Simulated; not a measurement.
# What ZrSnO3 (model cell, started as cubic perovskite with Zr in the octahedra) distorts into, part 3 of 3

Which phase does ZrSnO3 (model cell, started as cubic perovskite with Zr in the octahedra) fall into along its unstable mode, and how much energy does it gain?

DFT PBEsol, scalar-relativistic, plane waves, PAW; PAW set soft_1.

So far. Step 5 (Energy along the mode, all amplitudes (two of the runs …): The lowest of the steps tried is at 0.45 Å, 51.6 meV/atom below the parent; the bottom of the well need not coincide with a step. Step 7 (The new phase in its own primitive cell): The largest force component left is 0.24 meV/Å and the pressure is 0.004 GPa, within the tolerances set. The cell now holds 13.66 Å³/atom. The relaxed cell has a = 5.724, c = 4.169 Å (conventional setting).

The structure was built from a prototype and need not be the compound's stable phase.

## (8) Modes of the new phase, k-mesh 6×6×8

A relaxed structure may still be a saddle point, so its zone-centre modes are computed. The response to a homogeneous field gives the Born charges and the dielectric tensor.

The input, input.yaml:

```yaml
crystal:
  lattice:
    - [5.724138708, 0.0, 0.0]
    - [0.0, 5.724138708, 0.0]
    - [0.0, 0.0, 4.1687243138]
  atoms:
    - { symbol: Sn, position: [0.5, 0.0, 0.0] }
    - { symbol: Sn, position: [0.0, 0.5, 0.0] }
    - { symbol: Zr, position: [0.0, 0.0, 0.5] }
    - { symbol: Zr, position: [0.5, 0.5, 0.5] }
    - { symbol: O, position: [0.1849868742, 0.6849868742, 0.5] }
    - { symbol: O, position: [0.8150131258, 0.3150131258, 0.5] }
    - { symbol: O, position: [0.3150131258, 0.1849868742, 0.5] }
    - { symbol: O, position: [0.6849868742, 0.8150131258, 0.5] }
    - { symbol: O, position: [0.0, 0.0, 0.0] }
    - { symbol: O, position: [0.5, 0.5, 0.0] }
kpoints:
  mp_grid: { grid: [6, 6, 8] }
hamiltonian:
  xc: pbesol
  pseudopotentials: { kind: paw, paw: { folder: soft_1 }, xc_functional: pbe }
scf:
  occupations: { method: fixed }
output:
  eigenvalues: true
phonons:
  method: dfpt
  dielectric: true
  rigid_motions: translations
```

Launch:

```console
dft run input.yaml --threads 8 --pin off --max-ram 16384MiB --backend cpu --events-out ev --progress --plain --runs-dir out
```

Numbers of over 12 decimals in the logs are rounded to 6 here.

The program printed:

```text
[...]
Crystal: 10 atoms, lattice volume = 136.591 Å³
Basis set: ecut = 420 eV, 2665 PW (Γ), exchange–correlation on 80×80×60 points (8 copies of the dense FFT grid, shifted against one another)
Bands: 54, of which v1, the nominal top of the filled ones, is band 44 counted from 1 (43 counted from 0)
Symmetry: 16 space group operations
k-points: 148 of 288 (irreducible under 1 space group operation, time reversal used)
[...]
SCF iter   1: F=—  HF=-23531.871403 eV  |F-HF|=—  |Δ(HF+E_count)|=         —  Δρ=4.94e-2  dr2=3.49e0  ethr=3.10e-3  ⟨swp⟩=4.8  Hψ=26486  notcnv=0  defer=989
[...]
SCF iter  11: F=-23531.025435 eV  HF=-23531.025435 eV  |F-HF|=1.09e-11  |Δ(HF+E_count)|=  1.78e-10  Δρ=1.73e-7  dr2=5.97e-11  ethr=1.00e-12  ⟨swp⟩=14.3  Hψ=50702  notcnv=0
SCF 1 converged in 11 iterations: F = -23531.025435 eV  dr2 = 5.97e-11
[...]
DFPT response loops at Γ: preconditioner auto → Resta (q_TF=auto, 2.536 Å⁻¹)  ε∞=7.0 (no band partly filled); β = 1.00, the filter's whole step (`scf.mixing.beta` (0.50) is not read by the response loops at its default; to damp them type it under 1.00, their step now; it binds the ground state too); Broyden in place of MSR1
── the response to a field inside a basis, on 6×6×8 k-points: an SCF that follows is theirs, and a resumed run solves both again ──
Bands: 45, of which v1, the nominal top of the filled ones, is band 44 counted from 1 (43 counted from 0)
k-points: 24 of 288
[...]
Eigensolver: Dense (24 Hₖ)
SCF iter   1: F=—  HF=-23530.698084 eV  |F-HF|=—  |Δ(HF+E_count)|=         —  Δρ=6.66e-4  dr2=1.64e-4  ethr=1.00e-1
[...]
SCF iter   5: F=-23530.698236 eV  HF=-23530.698236 eV  |F-HF|=3.27e-8  |Δ(HF+E_count)|=   1.02e-7  Δρ=8.69e-6  dr2=7.71e-8  ethr=3.38e-10
SCF 1 converged in 5 iterations: F = -23530.698236 eV  dr2 = 7.71e-8
[...]
WARN: field response: ε∞ stands inside a basis, on 6×6×8 points; the force constants stand on the 6×6×8 k-mesh, whose period is 12.95 times the interband length at k = (-0.5000, -0.5000, 0.0000), direct gap 1.454 eV, under 14: take them and everything formed from them as unconverged, and compare with a denser kpoints.mp_grid
SCF converged after 11 iterations
Free energy (F): -23531.025435 eV
[...]
Internal energy: -23531.025435 eV  (E = F + TS)
E sigma→0 (E₀):  -23531.025435 eV
Fermi energy:    10.602408 eV
[...]
--- Band table (eV; the first three rows and the last of 148) ---
  k-point 0: bands = [... 40 lower, 8.8053, 8.9935, 9.0368, 9.0368, 12.9548, 12.9548, 13.5011, 14.0410, ... 6 higher]
  k-point 1: bands = [... 40 lower, 9.0105, 9.0402, 9.0402, 9.1318, 13.2525, 13.2525, 13.5122, 14.0742, ... 6 higher]
  k-point 2: bands = [... 40 lower, 9.0638, 9.0638, 9.2569, 9.5442, 13.5393, 13.8427, 13.8427, 14.3704, ... 6 higher]
  k-point 147: bands = [... 40 lower, 8.7133, 8.7133, 10.0355, 10.0355, 12.6932, 12.6932, 14.9095, 14.9095, ... 6 higher]
--- Phonons (Γ-DFPT): 8 representative perturbations + reference, on 148 of 288 k-points (Σ response iterations 27) ---
  k mesh reduced under 1 symmetry operation, with k and −k counted as one. Each operation leaves every solved perturbation unchanged. A smaller set is not considered because the run solves the response to a homogeneous field
  ASR residual: 1.081e-4 → 0.000e0 eV/Å²; symmetrization residual: 1.994e-5 eV/Å²
  ASR residual per site (eV/Å²): 4.47e-5 4.47e-5 1.08e-4 1.08e-4 3.07e-5 3.07e-5 3.07e-5 3.07e-5 5.89e-5 5.89e-5
  Γ frequencies (cm⁻¹): -188.11 -150.73 -150.73 -124.01 -112.02 -112.02 0.00 0.00 0.00 75.77 75.77 93.63 121.75 155.00 155.00 163.41 223.70 223.70 245.41 245.41 278.48 295.97 295.97 405.15 473.86 473.86 496.67 514.18 551.04 734.46
  ε∞ (high-frequency dielectric tensor):
        7.705706     0.000000     0.000000
        0.000000     7.705706     0.000000
        0.000000     0.000000     7.579940
  softest optical mode at Γ: -188.11 cm⁻¹; the repairs (sum rule, projections) moved no ω² at Γ by more than (3.38 cm⁻¹)²
  Born effective charges Z* (e; rows j = field, columns β = displacement):
    site 0:
         3.68112   -0.58604    0.00000
        -0.58604    3.68112    0.00000
         0.00000    0.00000    4.94462
    site 1:
         3.68112    0.58604    0.00000
         0.58604    3.68112    0.00000
         0.00000    0.00000    4.94462
    site 2:
         5.87551    0.07805    0.00000
        -0.07805    5.87551    0.00000
         0.00000    0.00000    6.01698
    site 3:
         5.87551   -0.07805    0.00000
         0.07805    5.87551    0.00000
         0.00000    0.00000    6.01698
    site 4:
        -3.45585    0.99303    0.00000
         0.99303   -3.45585    0.00000
         0.00000    0.00000   -3.01821
    site 5:
        -3.45585    0.99303    0.00000
         0.99303   -3.45585    0.00000
         0.00000    0.00000   -3.01821
    site 6:
        -3.45585   -0.99303    0.00000
        -0.99303   -3.45585    0.00000
         0.00000    0.00000   -3.01821
    site 7:
        -3.45585   -0.99303    0.00000
        -0.99303   -3.45585    0.00000
         0.00000    0.00000   -3.01821
    site 8:
        -2.64494    0.08929    0.00000
        -0.08929   -2.64494    0.00000
         0.00000    0.00000   -4.92518
    site 9:
        -2.64494   -0.08929    0.00000
         0.08929   -2.64494    0.00000
         0.00000    0.00000   -4.92518
  Z* charge neutrality: 1.455e-2 e pre-enforcement
  solved inside a basis spanned on kpoints, on 6×6×8 k-points, its susceptibility summed on 10×10×14: ε∞ is read to err by 3.8e-2, Z* by 3.9e-2 e (field_mesh: kpoints solves on kpoints); Z* is corrected for what the basis lacks
  optical modes at Γ without the LO–TO term, one row a degenerate level:
      ω (cm⁻¹)  modes    IR ((D/Å)²/amu)
       -188.11      1            82.4593
       -150.73      2            38.2178
       -124.01      1             0.0000
       -112.02      2            60.1818
         75.77      2             0.2361
         93.63      1             0.0000
        121.75      1             0.0000
[...]
optical modes at Γ + LO–TO along q̂ = [1.0000, 0.0000, 0.0000]:
      ω (cm⁻¹)  modes    IR ((D/Å)²/amu)
[...]
optical modes at Γ + LO–TO along q̂ = [0.0000, 1.0000, 0.0000]:
      ω (cm⁻¹)  modes    IR ((D/Å)²/amu)
[...]
optical modes at Γ + LO–TO along q̂ = [0.0000, 0.0000, 1.0000]:
      ω (cm⁻¹)  modes    IR ((D/Å)²/amu)
[...]
155.00      2            23.2574
        223.70      2            37.0504
        245.41      2             0.0000
        278.48      1             0.0000
        295.97      2             4.4108
        337.00      1            27.5163
        405.15      1             0.0000
        473.86      2            71.9238
        496.67      1             0.0000
        551.04      1             0.0000
        665.43      1           120.6559
        734.46      1             0.0000
```

Elapsed: 1.7 min, on 8 threads of Intel Xeon 6975P-C (Granite Rapids), shared host; peak memory 4.4 GiB.

Numbers from this step:

| Property | Result |
| --- | --- |
| sum-rule residual before enforcement | 1.08e-4 eV/Å² |
| miss of the charge sum rule | 0.01455 e |
| estimated error of the dielectric tensor | 0.03789 |
| estimated error of the Born charges | 0.03928 e |
| point group | 4/mmm |
| highest optical mode at the zone centre (no LO-TO term) | 734.5 cm⁻¹ |
| lowest optical zone-centre mode | -188.1 cm⁻¹ |
| mean high-frequency dielectric constant | 7.664 |
| largest Born charge (third of the trace) | 5.923 e |
| top of the zone-centre spectrum with the field | 734.5 cm⁻¹ |

Without the LO-TO term. Patterns of degenerate modes are one choice out of their space. The modes at Γ (shares of kinetic energy by element, %) (negative means imaginary):

```tsv
mode	frequency (cm⁻¹)	symmetry	Sn %	Zr %	O %
1	-188.1	A2u	31	0	69
2	-150.7	Eu	37	1	62
3	-150.7	Eu	37	1	62
4	-124.0	B1u	48	0	52
5	-112.0	Eu	28	1	72
6	-112.0	Eu	28	1	72
7	0.0	acoustic	46	35	19
8	0.0	acoustic	46	35	19
9	0.0	acoustic	46	35	19
10	75.8	Eu	54	12	34
11	75.8	Eu	54	12	34
12	93.6	B1u	52	0	48
13	121.8	A1u	0	96	4
14	155.0	Eu	20	57	23
15	155.0	Eu	20	57	23
16	163.4	A2u	23	61	16
17	223.7	Eu	4	9	86
18	223.7	Eu	4	9	86
19	245.4	Eg	0	0	100
20	245.4	Eg	0	0	100
21	278.5	A1g	0	0	100
22	296.0	Eu	12	81	7
23	296.0	Eu	12	81	7
24	405.1	B2g	0	0	100
25	473.9	Eu	0	3	97
26	473.9	Eu	0	3	97
27	496.7	A1u	0	4	96
28	514.2	A2u	0	4	96
29	551.0	B1g	0	0	100
30	734.5	A2g	0	0	100
```

Displacements in mode 1 (-188.1 cm⁻¹), the largest set to 1:
```
Sn1  0.00  0.00 -0.36
Sn2  0.00  0.00 -0.36
Zr3  0.00  0.00  0.05
Zr4  0.00  0.00  0.05
O5   0.00  0.00  1.00
O6   0.00  0.00  1.00
O7   0.00  0.00  1.00
O8   0.00  0.00  1.00
O9   0.00  0.00  0.39
O10  0.00  0.00  0.39
```

Displacements in mode 26 (473.9 cm⁻¹), the largest set to 1:
```
Sn1 -0.02 -0.02  0.00
Sn2  0.00  0.00  0.00
Zr3 -0.09 -0.06  0.00
Zr4 -0.06 -0.09  0.00
O5  -0.26 -0.27  0.00
O6  -0.26 -0.27  0.00
O7   1.00  1.00  0.00
O8   1.00  1.00  0.00
O9  -0.25 -0.14  0.00
O10 -0.14 -0.24  0.00
```

Optical modes at the zone centre, without and with the macroscopic field of the longitudinal modes; each column is sorted by frequency, so a row need not hold one and the same mode. Modes with and without the field, by row:

```tsv
rank among optical modes	no field (cm⁻¹)	q along (1, 0, 0) (cm⁻¹)	q along (0, 0, 1) (cm⁻¹)
1	-188.1	-188.1	-150.7
2	-150.7	-150.7	-150.7
3	-150.7	-139	-124
4	-124	-124	-112
5	-112	-112	-112
6	-112	74.5	75.8
7	75.8	75.8	75.8
8	75.8	93.6	93.6
9	93.6	98.9	94.9
10	121.8	121.8	121.8
11	155	155	155
12	155	163.4	155
13	163.4	188	223.7
14	223.7	223.7	223.7
15	223.7	245.4	245.4
16	245.4	245.4	245.4
17	245.4	278.5	278.5
18	278.5	288.5	296
19	296	296	296
20	296	344.1	337
21	405.1	405.1	405.1
22	473.9	473.9	473.9
23	473.9	496.7	473.9
24	496.7	514.2	496.7
25	514.2	551	551
26	551	601.8	665.4
27	734.5	734.5	734.5
```

Born charge (rows field, columns displacement) (e), principal values of the symmetric part by kind of site:

```tsv
atom	atoms with these values	low	middle	high	mean
Sn1	2	3.10	4.27	4.94	4.10
Zr3	2	5.88	5.88	6.02	5.92
O5	4	-4.45	-3.02	-2.46	-3.31
O9	2	-4.93	-2.64	-2.64	-3.40
```

In full for O9:

```
-2.64  0.09  0.00
-0.09 -2.64  0.00
 0.00  0.00 -4.93
```

High-frequency dielectric tensor:

```
7.71 0.00 0.00
0.00 7.71 0.00
0.00 0.00 7.58
```

Transverse modes; imaginary modes are left out. Infrared lines, with heights relative to the strongest:

```tsv
position (cm⁻¹)	label	relative intensity
76	Eu	0.3
94	B1u	0.0
122	A1u	0.0
155	Eu	32
163	A2u	29
224	Eu	52
245	Eg	0.0
278	A1g	0.0
296	Eu	6.1
405	B2g	0.0
474	Eu	100
497	A1u	0.0
514	A2u	65
551	B1g	0.0
734	A2g	0.0
```

Before it was imposed, the acoustic sum rule was missed by 1.1e-4 eV/Å² and the charge sum rule by 0.015 e. Small misses are needed for a sound result but don't prove that mesh and cutoff are converged. The lowest optical mode is imaginary, 188.1i cm⁻¹, so the energy falls along it.

The log warns of the k mesh: “the force constants stand on the 6×6×8 k-mesh, whose period is 12.95 times the interband length at k = (-0.5000, -0.5000, 0.0000), direct gap 1.454 eV, under 14: take them and everything formed from them as unconverged”.

## (9) What came out

```yaml
unstable_mode_of_the_parent: q = (0, -0.5, -0.5), 204i cm⁻¹
depth_at_the_lowest_point_sampled: 51.6 meV/atom
largest_atomic_shift_at_that_point: 0.45 Å
space_group_reached_within_0p01_a: P4/mbm
energy_gained_over_the_parent_first_relaxation_on_the_mesh_of_the_frozen_mode: 61.8 meV/atom
volume_per_atom_phase_reached: 13.7 Å³
gap_on_the_k_mesh_phase_reached: 1.21 eV
lowest_optical_zone_centre_mode_phase_reached: -188 cm⁻¹
highest_optical_mode_at_the_zone_centre_no_lo_to_term_phase_reached: 734 cm⁻¹
```

**Reading.** Along this mode the structure falls into P4/mbm, 61.8 meV/atom below the parent. At the parent's cell the well is 51.59 meV/atom deep on the steps tried, with its lowest point at a shift of 0.45 Å. Relaxing atoms and cell changes the gain by +10.22 meV/atom against the lowest step (energies at zero smearing). The new phase still has an imaginary mode at the zone centre of its cell, so it is a saddle point on the way to a lower structure. Of the 4 patterns followed to their end from this parent, this one ends 27.7 meV/atom above the lowest, Imma. Each path keeps the symmetry of its pattern, so a lower phase may lie along a pattern not tried. With the field response the log warns that the k mesh is coarse for the force constants too, so the frequencies may not be converged. Spin-orbit coupling is left out, which can matter for the heavy elements here. The PAW files were made for PBE and serve the other functionals too. The starting cell was built on a prototype and not taken from a measurement, so the phase need not exist.

[Logs are printed without paths, hosts, clocks, repeated set-up lines and the standing remarks that a program may print on its own settings, such as how far it seeks lower states.]

[Hosts, paths, dates, database ids (printed as entryN), source tags and the programs' standing remarks are cut or masked in the printed files.]
